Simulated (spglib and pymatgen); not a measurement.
```xyz
12
Lattice="2.7754 1.6024 8.8028 -2.7754 1.6024 8.8028 0.0000 -3.2048 8.8028" Properties=species:S:1:pos:R:3 pbc="T T T"
Gd     0.0000     0.0000     3.7698
Gd     0.0000     0.0000    22.6385
Gd     2.7754     1.6024     8.8028
Al     1.4168    -0.8180    10.9928
Al    -1.4168     0.8180    15.4155
Al     0.0000     1.6359    10.9928
Al     0.0000    -1.6359    15.4155
Al    -1.4168    -0.8180    10.9928
Al     1.4168     0.8180    15.4155
Al     0.0000     0.0000    13.2042
Ag     0.0000     0.0000     8.8656
Ag     0.0000     0.0000    17.5427
```

Problem. Determine the space group and list the independent atoms.

Solution. Trigonal, point group -3m, Pearson symbol hR12; the primitive cell holds 12 atoms. Sites, in one of the equivalent choices of origin:

Space group R-3m, hexagonal axes (No. 166); a = b = 5.551 Å, c = 26.408 Å, α = β = 90.00°, γ = 120.00°

```csv
atom,site,symmetry,x,y,z
Gd,6c,3m,0.0000,0.0000,0.1427
Gd,3a,-3m,0.0000,0.0000,0.0000
Al,18h,.m,0.5035,0.0070,0.0829
Al,3b,-3m,0.0000,0.0000,0.5000
Ag,6c,3m,0.0000,0.0000,0.3357
```

Coordinates from mp-637182 of the Materials Project (computed, not measured). Worked out with spglib and pymatgen to 0.01 Å.
